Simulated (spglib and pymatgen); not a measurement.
This cell was written in a non-standard basis with a shifted origin.

```
CELL_PARAMETERS angstrom
     -6.16234    -4.86686     3.73998
     -3.25557    -9.32725    -7.38832
      4.12745     0.67850     7.68370
ATOMIC_POSITIONS crystal
  Hf 0.91459 0.72952 0.77948
  Hf 0.25252 0.05367 0.89832
  Hf 0.91459 0.32997 0.37993
  Hf 0.25252 0.66790 0.51255
  Hf 0.11474 0.92967 0.06901
  Hf 0.71444 0.12982 0.22447
  Hf 0.51429 0.92967 0.47963
  Hf 0.51429 0.53012 0.66946
  Hf 0.51429 0.92967 0.06901
  Hf 0.71444 0.12982 0.72447
  Hf 0.51429 0.53012 0.08008
  Hf 0.91459 0.72952 0.36886
  Hf 0.63829 0.66790 0.51255
  Hf 0.11474 0.92967 0.47963
  Hf 0.79059 0.59175 0.93640
  Hf 0.31414 0.32997 0.96931
  Hf 0.17637 0.20597 0.55062
  Hf 0.91459 0.32997 0.96931
  Hf 0.17637 0.59175 0.93640
  Hf 0.31414 0.32997 0.37993
  Mo 0.83010 0.24548 0.59013
  Mo 0.59878 0.01416 0.85881
  Mo 0.59878 0.36114 0.20579
  Mo 0.94576 0.01416 0.85881
  Mo 0.48312 0.24548 0.59013
  Mo 0.83010 0.89850 0.24315
  Si 0.38111 0.79649 0.14114
  Si 0.04778 0.46316 0.30781
```

Problem. Find the space group, the conventional cell and the occupied Wyckoff positions.

Solution. Hexagonal, point group 6/mmm, Pearson symbol hP28; the primitive cell holds 28 atoms. Sites, in one of the equivalent choices of origin:

Space group P6₃/mmc (No. 194); a = 8.698 Å, b = 8.698 Å, c = 8.748 Å, α = 90.00°, β = 90.00°, γ = 120.00°

```csv
atom,site,symmetry,x,y,z
Hf,12k,.m.,0.2001,0.4003,0.0447
Hf,6h,mm2,0.5381,0.0761,0.2500
Hf,2a,-3m.,0.0000,0.0000,0.0000
Si,2c,-6m2,0.3333,0.6667,0.2500
Mo,6h,mm2,0.2313,0.1157,0.2500
```

Coordinates from mp-1194467 of the Materials Project (computed, not measured). Worked out with spglib and pymatgen to 0.01 Å.
